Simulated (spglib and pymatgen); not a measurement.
# CsGeBr₃ in R3m

```cif
data_Br9Cs3Ge3
_chemical_formula_sum 'Cs3 Ge3 Br9'
_space_group_name_H-M_alt 'R3m :H'
_space_group_IT_number 160
_space_group_name_Hall 'R 3 -2"'
_cell_length_a 7.93857
_cell_length_b 7.93857
_cell_length_c 10.00491
_cell_angle_alpha 90.000
_cell_angle_beta 90.000
_cell_angle_gamma 120.000
loop_
_atom_site_label
_atom_site_type_symbol
_atom_site_symmetry_multiplicity
_atom_site_Wyckoff_symbol
_atom_site_fract_x
_atom_site_fract_y
_atom_site_fract_z
_atom_site_occupancy
Cs1 Cs 3 a 0.00000 0.00000 0.00130 1
Ge1 Ge 3 a 0.00000 0.00000 0.47708 1
Br1 Br 9 b 0.01546 0.50773 0.01320 1
```

How many optical modes are there at Γ, of which symmetry, and which show in IR and Raman spectra?

Point group 3m, 5 atoms in the primitive cell, 15 modes. Γ = 4A1 + A2 + 5E. Acoustic: A1 + E. IR active: 3A1 + 4E. Raman active: 3A1 + 4E. Silent: A2. (Labels as in phonopy's character tables, standard setting.)

Coordinates from mp-1068340 of the Materials Project (computed, not measured). Worked out with spglib and pymatgen to 0.01 Å.
